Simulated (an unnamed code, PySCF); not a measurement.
System: difluoroborinic acid, sum formula HBOF2 (charge 0, singlet). 
Coordinates optimised at B3LYP-D3(BJ)/def2-TZVP (unnamed code):
```
B
F 1 1.3217
F 1 1.3324 2 118.24
O 1 1.3483 2 119.47 3 180.00
H 4 0.9626 1 114.10 2 -180.00
```

PBE beside other levels, property by property. Cores are frozen in the correlated levels unless marked. Open shells are spin-unrestricted. No spin-orbit coupling. No relativistic terms. CBS(X,Y): correlation extrapolated as X^-3; Hartree-Fock from the larger set. [CCSD(T)-MP2]/basis is that difference in the basis named. Rows marked 298 K are enthalpies with B3LYP-D3(BJ) harmonic zero-point and thermal terms. Atomisation energies are electronic, to ground-state atoms; the column to compare with has the core term from cc-pwCVTZ added, other frozen-core levels have none. Vertical energies are electronic, to the SCF solution reached for that spin. Frequencies are from the unnamed code or PySCF. Anions need diffuse functions, of which def2-TZVPD holds fewer than the aug- sets. The coupled-cluster column (unnamed code) is a level with limits of its own: (a) RI-MP2/CBS(aug-cc-pVTZ,aug-cc-pVQZ)+[CCSD(T)-MP2]/aug-cc-pVTZ; (b) CCSD(T)/CBS(cc-pVTZ,cc-pVQZ).

```json
[
 {"property": "vertical triplet-singlet gap (eV)", "PBE/def2-TZVPD (unnamed code)": "8.43", "r2SCAN-D4/def2-TZVPD (unnamed code + dftd4)": "8.58", "CAM-B3LYP/def2-TZVPD (unnamed code)": "8.83", "wB97M-V/def2-TZVPD (unnamed code)": "8.89", "coupled cluster": "9.07 (a)"},
 {"property": "vertical ionisation energy to the doublet (eV)", "PBE/def2-TZVPD (unnamed code)": "13.34", "r2SCAN-D4/def2-TZVPD (unnamed code + dftd4)": "13.53", "CAM-B3LYP/def2-TZVPD (unnamed code)": "13.96", "wB97M-V/def2-TZVPD (unnamed code)": "13.86", "coupled cluster": "14.12 (a)"},
 {"property": "deprotonation enthalpy (H-O bond), 298 K, to [O-]B(F)F + H+ (kcal/mol)", "PBE/def2-TZVPD (unnamed code)": "343.6", "r2SCAN-D4/def2-TZVPD (unnamed code + dftd4)": "347.5", "CAM-B3LYP/def2-TZVPD (unnamed code)": "344.4", "wB97M-V/def2-TZVPD (unnamed code)": "344.2", "coupled cluster": "347.9 (a)"},
 {"property": "H-O bond dissociation enthalpy, 298 K, to [O]B(F)F + H atom (kcal/mol)", "PBE/def2-TZVPD (unnamed code)": "116.0", "r2SCAN-D4/def2-TZVPD (unnamed code + dftd4)": "114.8", "CAM-B3LYP/def2-TZVPD (unnamed code)": "117.8", "wB97M-V/def2-TZVPD (unnamed code)": "118.9", "coupled cluster": "121.7 (b)"},
 {"property": "proton affinity at O, enthalpy at 298 K, to [OH2+]B(F)F (kcal/mol)", "PBE/def2-TZVPD (unnamed code)": "154.2", "r2SCAN-D4/def2-TZVPD (unnamed code + dftd4)": "155.3", "CAM-B3LYP/def2-TZVPD (unnamed code)": "152.6", "wB97M-V/def2-TZVPD (unnamed code)": "152.8", "coupled cluster": "154.9 (b)"},
 {"property": "atomisation energy (kcal/mol)", "PBE/def2-TZVPD (unnamed code)": "569.6", "r2SCAN-D4/def2-TZVPD (unnamed code + dftd4)": "560.1", "CAM-B3LYP/def2-TZVPD (unnamed code)": "559.5", "wB97M-V/def2-TZVPD (unnamed code)": "557.8", "coupled cluster": "560.5 (b)"},
 {"property": "B-O bond dissociation enthalpy, 298 K, to F[B]F + [OH] (HO) (kcal/mol)", "PBE/def2-TZVPD (unnamed code)": "146.7", "r2SCAN-D4/def2-TZVPD (unnamed code + dftd4)": "144.5", "CAM-B3LYP/def2-TZVPD (unnamed code)": "147.9", "wB97M-V/def2-TZVPD (unnamed code)": "151.3", "coupled cluster": "152.1 (b)"},
 {"property": "B-F bond dissociation enthalpy, 298 K, to O[B]F + F atom (kcal/mol)", "PBE/def2-TZVPD (unnamed code)": "168.5", "r2SCAN-D4/def2-TZVPD (unnamed code + dftd4)": "166.1", "CAM-B3LYP/def2-TZVPD (unnamed code)": "169.3", "wB97M-V/def2-TZVPD (unnamed code)": "171.3", "coupled cluster": "172.2 (b)"}
]
```

As the rows show:
- vertical triplet-singlet gap: PBE lies 0.64 eV below coupled cluster.
- vertical ionisation energy to the doublet: PBE lies 0.78 eV below coupled cluster.
- deprotonation enthalpy (H-O bond), 298 K, to [O-]B(F)F + H+: PBE lies 4.3 kcal/mol below coupled cluster.
- H-O bond dissociation enthalpy, 298 K, to [O]B(F)F + H atom: PBE lies 5.7 kcal/mol below coupled cluster.
- proton affinity at O, enthalpy at 298 K, to [OH2+]B(F)F: PBE lies 0.7 kcal/mol below coupled cluster.
- atomisation energy: PBE lies 9.1 kcal/mol above coupled cluster.
- B-O bond dissociation enthalpy, 298 K, to F[B]F + [OH] (HO): PBE lies 5.4 kcal/mol below coupled cluster.
- B-F bond dissociation enthalpy, 298 K, to O[B]F + F atom: PBE lies 3.7 kcal/mol below coupled cluster.
